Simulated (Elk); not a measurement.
Elk 10.2.4, DFT, PBE, spin-polarised, all-electron FP-LAPW, Elk's shipped species files: a generated cell (prototype structure at a guessed volume, not a measured phase) of CrW (space group P1 as run), 2 atoms, spin-polarised from a ferromagnetic start. Basis and mesh were picked for this test and aren't claimed converged.

```
Item                                                                    Result
---------------------------------------  -------------------------------------
cell                                     4.74, 4.74, 4.74 Å; 34.2, 34.2, 34.2°
task                                                              ground state
xctype                                                                      20
spinpol                                                                   true
reducebf                                                                   0.5
swidth                                                           0.004 Hartree
k mesh (ngridk)                                                       10×10×10
maxscl                                                                     100
rgkmax                                                             7 (default)
empty states an atom (nempty)                                      4 (default)
epspot (Hartree)                                               1e-06 (default)
epsengy (Hartree)                                             0.0001 (default)
k-points after symmetry (for each spin)                                   1000
largest matrix size                                                        131
valence states                                                              58
```

Settings of this run: mixtype = 0, beta0 = 0.1; 4 threads, 1 BLAS thread.

```
loop  total energy (Hartree)  RMS change in potential
----  ----------------------  -----------------------
1             -17235.1441461                        -
2             -17204.3619688              1.413738191
3             -17215.9752982              1.265788559
4             -17216.5614911              1.135235765
5             -17219.5155415              1.021208209
6             -17220.3024691             0.9182992211
7             -17221.1392672             0.8263181897
8             -17221.3586956             0.7434815024
9             -17221.4598519             0.6690761365
10            -17221.3525022             0.6021015502
11            -17221.1784878             0.5418614094
12            -17220.9368012             0.4876438296
13            -17220.6746895             0.4388586723
14            -17220.3996890             0.3949528798
…                          …                        …
51            -17217.1940524         0.8033513005E-02
52            -17217.1875001         0.7234114702E-02
53            -17217.1816580         0.6514786348E-02
54            -17217.1764509         0.5867530529E-02
55            -17217.1718138         0.5285150823E-02
56            -17217.1676906         0.4761171981E-02
57            -17217.1640223         0.4289766871E-02
58            -17217.1607717         0.3865692500E-02
…                          …                        …
93            -17217.1398759         0.2520839011E-03
94            -17217.1400006         0.2453544946E-03
95            -17217.1401300         0.2392879920E-03
96            -17217.1402629         0.2337879922E-03
97            -17217.1403945         0.2287743566E-03
98            -17217.1405294         0.2241789134E-03
99            -17217.1406667         0.2199413175E-03
100           -17217.1407989                        -
```

The run ended without self-consistency in 100 loops.

Problem. What should be changed so that self-consistency is reached?

Solution. This is not unique; one that fits is mixtype = 3 (default), beta0 = not set, mixsdb = 20, broydpm = [0.4, 0.15] (default) (40 self-consistent loops) or mixtype = 3 (default), beta0 = not set, mixsdb = 5 (default), broydpm = [0.4, 0.15] (default) (42 self-consistent loops) or mixtype = 3 (default), beta0 = not set, mixsdb = 8, broydpm = [0.4, 0.15] (default) (42 self-consistent loops) or mixtype = 3 (default), beta0 = not set, mixsdb = 12, broydpm = [0.4, 0.15] (default) (45 self-consistent loops), all else kept. The other changes of this size gave: mixtype = 3 (default), beta0 = not set, mixsdb = 3, broydpm = [0.4, 0.15] (default) (50); mixtype = 3 (default), beta0 = not set, mixsdb = 2, broydpm = [0.4, 0.15] (default) (70); mixtype = 3 (default), beta0 = not set, mixsdb = 5 (default), broydpm = [0.1, 0.15] (72); mixtype = 3 (default), beta0 = not set, mixsdb = 5 (default), broydpm = [0.05, 0.15] (not converged). Counts are of single runs.
